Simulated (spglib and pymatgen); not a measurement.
Space group P2₁/c (No. 14); a = 5.3411 Å, b = 5.6520 Å, c = 9.2834 Å, α = γ = 90.00°, β = 124.68°

| atom | site | symmetry | x | y | z |
|---|---|---|---|---|---|
| Gd | 4e | 1 | 0.7293 | 0.0656 | 0.2479 |
| Mn | 2a | -1 | 0.0000 | 0.0000 | 0.0000 |
| Ni | 2d | -1 | 0.5000 | 0.0000 | 0.5000 |
| O | 4e | 1 | 0.1359 | 0.9627 | 0.2404 |
| O | 4e | 1 | 0.2432 | 0.2874 | 0.0581 |
| O | 4e | 1 | 0.3432 | 0.8110 | 0.0493 |

Task: Generate every atomic position in the conventional cell.

Result: 20 atoms, in fractional coordinates:

```csv
atom,x,y,z
Gd,0.2707,0.5656,0.2521
Gd,0.2707,0.9344,0.7521
Gd,0.7293,0.0656,0.2479
Gd,0.7293,0.4344,0.7479
Mn,0.0000,0.0000,0.0000
Mn,0.0000,0.5000,0.5000
Ni,0.5000,0.0000,0.5000
Ni,0.5000,0.5000,0.0000
O,0.1359,0.5373,0.7404
O,0.1359,0.9627,0.2404
O,0.8641,0.0373,0.7596
O,0.8641,0.4627,0.2596
O,0.2432,0.2126,0.5581
O,0.2432,0.2874,0.0581
O,0.7568,0.7126,0.9419
O,0.7568,0.7874,0.4419
O,0.3432,0.6890,0.5493
O,0.3432,0.8110,0.0493
O,0.6568,0.1890,0.9507
O,0.6568,0.3110,0.4507
```

Coordinates from mp-1212655 of the Materials Project (computed, not measured). Worked out with spglib and pymatgen to 0.01 Å.
